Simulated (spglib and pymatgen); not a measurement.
An unreduced description of a crystal follows.

```yaml
crystal:
  lattice:
    - [8.18322, 0.00000, 0.00000]
    - [-4.09161, 0.00000, -4.09161]
    - [4.09161, 4.09161, 8.18322]
  atoms:
    - { symbol: Ba, position: [0.59208, 0.37581, 0.23690] }
    - { symbol: Ba, position: [0.09208, 0.37581, 0.23690] }
    - { symbol: Mg, position: [0.84208, 0.87581, 0.73690] }
    - { symbol: O, position: [0.58088, 0.87581, 0.73690] }
    - { symbol: O, position: [0.10328, 0.39821, 0.73690] }
    - { symbol: O, position: [0.58088, 0.83101, 0.21450] }
    - { symbol: O, position: [0.10328, 0.92061, 0.25930] }
    - { symbol: O, position: [0.58088, 0.35341, 0.73690] }
    - { symbol: O, position: [0.10328, 0.87581, 0.73690] }
    - { symbol: Re, position: [0.34208, 0.87581, 0.73690] }
```

Q: Find the space group, the conventional cell and the occupied Wyckoff positions.

A: Cubic, point group m-3m, Pearson symbol cF40; the primitive cell holds 10 atoms. Sites, in one of the equivalent choices of origin:

Space group Fm-3m (No. 225); a = 8.1832 Å, b = 8.1832 Å, c = 8.1832 Å, α = 90.00°, β = 90.00°, γ = 90.00°

```csv
atom,site,symmetry,x,y,z
Ba,8c,-43m,0.2500,0.2500,0.2500
Mg,4a,m-3m,0.0000,0.0000,0.0000
Re,4b,m-3m,0.5000,0.5000,0.5000
O,24e,4m.m,0.0000,0.0000,0.2612
```

Coordinates from mp-22441 of the Materials Project (computed, not measured). Worked out with spglib and pymatgen to 0.01 Å.
